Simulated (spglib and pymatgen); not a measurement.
```
NiWO4
1.0
    4.58188     0.00000     0.00000
    0.00000     5.66065     0.00000
   -0.00444     0.00000     4.91904
Ni W O
2 2 8
Direct
  0.50000   0.34424   0.75000
  0.50000   0.65576   0.25000
  0.00000   0.17887   0.25000
  0.00000   0.82113   0.75000
  0.26020   0.37846   0.09478
  0.73980   0.62154   0.90522
  0.73980   0.37846   0.40522
  0.26020   0.62154   0.59478
  0.22167   0.89070   0.07025
  0.77833   0.10930   0.92975
  0.77833   0.89070   0.42975
  0.22167   0.10930   0.57025
```

Task: Compute the reciprocal basis b1, b2, b3 (a_i·b_j = 2π δ_ij).

Result: rows in 1/Å:
```
1.3713  0.0000  0.0012
0.0000  1.1100  0.0000
0.0000  0.0000  1.2773
```

Zone volume 1.944 Å⁻³.

Task: How many irreducible k-points remain of a Γ-centred 5×4×5 mesh, with time reversal?

Result: 39 of 100.

Coordinates from mp-21179 of the Materials Project (computed, not measured). By spglib and pymatgen, symprec 0.01 Å.
